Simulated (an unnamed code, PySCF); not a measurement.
Potential energy curve for AlC (cation, charge +1), lowest triplet found (which spin is the ground state isn't settled by this scan).

Computed with: NEVPT2 = SC NEVPT2 on CASSCF(6,8)/aug-cc-pVDZ, frozen core run with the unnamed code; UKS-B3LYP/LANL2DZ = unrestricted B3LYP/LANL2DZ, with its core potentials past Ne (PySCF); UKS-B3LYP/6-31G* = unrestricted B3LYP/6-31G*, spherical d in PySCF 2.14.0; MRCISD+Q = FIC MRCISD+Q on CASSCF(6,8)/aug-cc-pVDZ, frozen core (unnamed code).

Energies are in eV, each relative to the lowest point of its own curve between 1.63 and 2.22 Å, where full CI is lowest.

| R / Å | NEVPT2 | UKS-B3LYP/LANL2DZ | UKS-B3LYP/6-31G* | MRCISD+Q |
|---|---|---|---|---|
| 1.43 | 4.667 | 4.673 | 4.304 | 4.662 |
| 1.54 | 2.445 | 2.460 | 2.191 | 2.442 |
| 1.63 | 1.330 | 1.354 | [?] | 1.330 |
| 1.70 | 0.768 | 0.796 | [?] | 0.768 |
| 1.81 | 0.256 | 0.284 | [?] | 0.257 |
| 1.87 | 0.111 | 0.136 | [?] | 0.113 |
| 1.93 | 0.032 | 0.050 | [?] | 0.034 |
| 1.99 | 0.001 | 0.009 | 0.000 | [?] |
| 2.03 | 0.000 | 0.000 | 0.009 | 0.000 |
| 2.15 | 0.049 | 0.025 | 0.085 | 0.048 |
| 2.22 | 0.096 | 0.058 | 0.145 | 0.093 |

Task: Complete the blanks.

Result: 
- 1.63, UKS-B3LYP/6-31G*: 1.148
- 1.70, UKS-B3LYP/6-31G*: 0.634
- 1.81, UKS-B3LYP/6-31G*: 0.185
- 1.87, UKS-B3LYP/6-31G*: 0.068
- 1.93, UKS-B3LYP/6-31G*: 0.012
- 1.99, MRCISD+Q: 0.002

The scan ran from 1.43 to 6.71 Å; beyond the distances shown full CI changes its symmetry label. The unrestricted determinant behind UKS-B3LYP/LANL2DZ is spin-contaminated at 1.43 to 2.22 Å (<S²> up to 2.7, against 2.00 for a pure triplet). The unrestricted determinant behind UKS-B3LYP/6-31G* is spin-contaminated at 1.43 to 2.15 Å (<S²> up to 2.6, against 2.00 for a pure triplet).
